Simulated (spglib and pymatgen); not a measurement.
Space group Cmmm (No. 65); a = 3.8434 Å, b = 14.1449 Å, c = 3.6888 Å, α = 90.00°, β = 90.00°, γ = 90.00°

| atom | site | symmetry | x | y | z |
|---|---|---|---|---|---|
| Dy | 4j | m2m | 0.5000 | 0.1375 | 0.5000 |
| In | 2a | mmm | 0.0000 | 0.0000 | 0.0000 |
| Ni | 4i | m2m | 0.0000 | 0.2001 | 0.0000 |

Generate every atomic position in the conventional cell.

10 atoms, in fractional coordinates:

```json
[
 {"atom": "Dy", "x": "0.0000", "y": "0.3625", "z": "0.5000"},
 {"atom": "Dy", "x": "0.0000", "y": "0.6375", "z": "0.5000"},
 {"atom": "Dy", "x": "0.5000", "y": "0.1375", "z": "0.5000"},
 {"atom": "Dy", "x": "0.5000", "y": "0.8625", "z": "0.5000"},
 {"atom": "In", "x": "0.0000", "y": "0.0000", "z": "0.0000"},
 {"atom": "In", "x": "0.5000", "y": "0.5000", "z": "0.0000"},
 {"atom": "Ni", "x": "0.0000", "y": "0.2001", "z": "0.0000"},
 {"atom": "Ni", "x": "0.0000", "y": "0.7999", "z": "0.0000"},
 {"atom": "Ni", "x": "0.5000", "y": "0.2999", "z": "0.0000"},
 {"atom": "Ni", "x": "0.5000", "y": "0.7001", "z": "0.0000"}
]
```

Structure: Materials Project mp-1068319, relaxed with DFT. Worked out with spglib and pymatgen to 0.01 Å.
